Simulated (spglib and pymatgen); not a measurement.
## Hf$_{3}$Al$_{3}$C$_{5}$: one structure

Space group P6₃/mmc (No. 194); a = 3.3133 Å, b = 3.3133 Å, c = 27.3397 Å, α = 90.00°, β = 90.00°, γ = 120.00°

| atom | site | symmetry | x | y | z |
|---|---|---|---|---|---|
| Hf | 4f | 3m. | 0.6667 | 0.3333 | 0.0944 |
| Hf | 2a | -3m. | 0.0000 | 0.0000 | 0.0000 |
| Al | 4f | 3m. | 0.3333 | 0.6667 | 0.1765 |
| Al | 2b | -6m2 | 0.0000 | 0.0000 | 0.2500 |
| C | 4f | 3m. | 0.3333 | 0.6667 | 0.0497 |
| C | 4e | 3m. | 0.0000 | 0.0000 | 0.1509 |
| C | 2c | -6m2 | 0.3333 | 0.6667 | 0.2500 |

Which reflections appear in the electron diffraction pattern down [011]?

one of each Friedel pair, out to 0.93 1/Å (kinematic intensities, thin crystal, no double diffraction; above 0.5 % of the strongest):

```json
[
 {"hkl": "100", "g (1/Å)": "0.349", "d (Å)": "2.869", "I (%)": "2.4"},
 {"hkl": "1 -1 1", "g (1/Å)": "0.350", "d (Å)": "2.854", "I (%)": "1.7"},
 {"hkl": "0 1 -1", "g (1/Å)": "0.350", "d (Å)": "2.854", "I (%)": "1.7"},
 {"hkl": "1 -2 2", "g (1/Å)": "0.608", "d (Å)": "1.645", "I (%)": "100"},
 {"hkl": "200", "g (1/Å)": "0.697", "d (Å)": "1.435", "I (%)": "0.5"},
 {"hkl": "2 -2 2", "g (1/Å)": "0.701", "d (Å)": "1.427", "I (%)": "7.4"},
 {"hkl": "0 2 -2", "g (1/Å)": "0.701", "d (Å)": "1.427", "I (%)": "7.4"},
 {"hkl": "3 -1 1", "g (1/Å)": "0.923", "d (Å)": "1.084", "I (%)": "4.8"},
 {"hkl": "2 1 -1", "g (1/Å)": "0.923", "d (Å)": "1.084", "I (%)": "4.8"},
 {"hkl": "3 -2 2", "g (1/Å)": "0.925", "d (Å)": "1.081", "I (%)": "5.1"},
 {"hkl": "1 2 -2", "g (1/Å)": "0.925", "d (Å)": "1.081", "I (%)": "5.1"},
 {"hkl": "2 -3 3", "g (1/Å)": "0.929", "d (Å)": "1.077", "I (%)": "99"},
 {"hkl": "1 -3 3", "g (1/Å)": "0.929", "d (Å)": "1.077", "I (%)": "99"}
]
```

Structure: Materials Project mp-642493, relaxed with DFT. By spglib and pymatgen, symprec 0.01 Å.
